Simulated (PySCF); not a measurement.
Gas-phase reaction: vinylsilane + C₂H₆ = CH₃SiH₃ + 3 CH₂

Computed with PySCF (xtb for GFN2) and rigid-rotor harmonic-oscillator thermochemistry at 1 bar. † marks an energy on the PBE0/def2-TZVP geometry and frequencies; other levels use their own. MP2 and CCSD(T) freeze the core. 6-31G* has spherical d functions here. Open shells (unrestricted): CH₂ (multiplicity 3); the rest are closed-shell singlets. GFN2 has no spin-polarisation term. B3LYP is the form with VWN-RPA correlation. MP2 isn't extrapolated to the basis-set limit; its ΔH°(298 K) is 1102.0 kJ in def2-SVP and 1134.6 kJ in def2-TZVPP. CCSD(T) isn't extrapolated to the basis-set limit; its ΔH°(298 K) is 1087.0 kJ in def2-SVP and 1106.6 kJ in def2-TZVPP. The harmonic model lacks anharmonicity and excited electronic states, which grow with temperature; levels with a mode under 35 cm⁻¹ are left out. Internal rotation in vinylsilane, C₂H₆, CH₃SiH₃ is treated as a harmonic vibration of one conformer, which makes the entropy rough.

```csv
level,"ΔE electronic, kJ","ΔH°(298 K), kJ","ΔS°(298 K), J/K","ΔG°(1000 K), kJ"
B3LYP/6-31G*,1193,1134,329,794
CCSD(T)/def2-SVP†,1146,1087,327,748
CCSD(T)/def2-TZVPP†,1165,1107,327,768
GFN2-xTB,1634,1575,323,1240
HF/6-31G*,799,734,331,390
MP2/def2-SVP†,1161,1102,327,763
MP2/def2-TZVPP†,1193,1135,327,796
PBE/def2-SVP,1215,1159,327,821
PBE/def2-TZVP†,1199,1140,327,801
PBE0/def2-TZVP,1166,1107,327,768
LDA/def2-TZVP†,1371,1313,327,974
```
ΔH° is lowest at HF/6-31G* and highest at GFN2-xTB. No reference value is set beside these.
